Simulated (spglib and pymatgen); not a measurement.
Space group P-1 (No. 2); a = 5.5248 Å, b = 8.2110 Å, c = 8.8984 Å, α = 94.37°, β = 101.95°, γ = 105.79°

```json
[
 {"atom": "Cs", "site": "2i", "symmetry": "1", "x": "0.1962", "y": "0.8087", "z": "0.1369"},
 {"atom": "H", "site": "2i", "symmetry": "1", "x": "0.1813", "y": "0.3821", "z": "0.3519"},
 {"atom": "S", "site": "2i", "symmetry": "1", "x": "0.5215", "y": "0.3626", "z": "0.1865"},
 {"atom": "S", "site": "2i", "symmetry": "1", "x": "0.8436", "y": "0.1916", "z": "0.3844"},
 {"atom": "O", "site": "2i", "symmetry": "1", "x": "0.6129", "y": "0.2806", "z": "0.3535"},
 {"atom": "O", "site": "2i", "symmetry": "1", "x": "0.8431", "y": "0.0966", "z": "0.2413"},
 {"atom": "O", "site": "2i", "symmetry": "1", "x": "0.8000", "y": "0.1065", "z": "0.5151"},
 {"atom": "O", "site": "2i", "symmetry": "1", "x": "0.0928", "y": "0.3443", "z": "0.4395"},
 {"atom": "O", "site": "2i", "symmetry": "1", "x": "0.3591", "y": "0.4571", "z": "0.2416"},
 {"atom": "O", "site": "2i", "symmetry": "1", "x": "0.7583", "y": "0.4674", "z": "0.1558"},
 {"atom": "O", "site": "2i", "symmetry": "1", "x": "0.3801", "y": "0.2137", "z": "0.0717"}
]
```

**Question.** How many optical modes are there at Γ, of which symmetry, and which show in IR and Raman spectra?

**Answer.** Point group -1, 22 atoms in the primitive cell, 66 modes. Γ = 33Ag + 33Au. Acoustic: 3Au. IR active: 30Au. Raman active: 33Ag. Silent: none. (Labels as in phonopy's character tables, standard setting.)

Coordinates from mp-1190463 of the Materials Project (computed, not measured). (spglib and pymatgen; tolerance 0.01 Å.)
